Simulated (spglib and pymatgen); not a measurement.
Space group Pnma (No. 62); a = 5.456 Å, b = 7.459 Å, c = 5.242 Å, α = 90.00°, β = 90.00°, γ = 90.00°

```csv
atom,site,symmetry,x,y,z
Yb,4c,.m.,0.4435,0.2500,0.0126
Cr,4a,-1,0.0000,0.0000,0.0000
O,8d,1,0.2000,0.0432,0.2931
O,4c,.m.,0.0238,0.2500,0.9164
```

List the spots of the zero-order Laue zone for the beam along [001].

one of each Friedel pair, out to 0.76 1/Å (kinematic intensities, thin crystal, no double diffraction; above 0.5 % of the strongest):

| hkl | g (1/Å) | d (Å) | I (%) |
|---|---|---|---|
| 020 | 0.268 | 3.730 | 6.6 |
| 200 | 0.367 | 2.728 | 61 |
| 210 | 0.390 | 2.562 | 11 |
| 2 -1 0 | 0.390 | 2.562 | 11 |
| 220 | 0.454 | 2.202 | 19 |
| 2 -2 0 | 0.454 | 2.202 | 19 |
| 040 | 0.536 | 1.865 | 100 |
| 230 | 0.544 | 1.838 | 15 |
| 2 -3 0 | 0.544 | 1.838 | 15 |
| 240 | 0.650 | 1.540 | 33 |
| 2 -4 0 | 0.650 | 1.540 | 33 |
| 400 | 0.733 | 1.364 | 14 |
| 410 | 0.745 | 1.342 | 14 |
| 4 -1 0 | 0.745 | 1.342 | 14 |
| 250 | 0.764 | 1.309 | 1.7 |
| 2 -5 0 | 0.764 | 1.309 | 1.7 |

The structure is the DFT-relaxed one (GGA, GGA+U or r2SCAN) of Materials Project entry mp-1207582. Worked out with spglib and pymatgen to 0.01 Å.
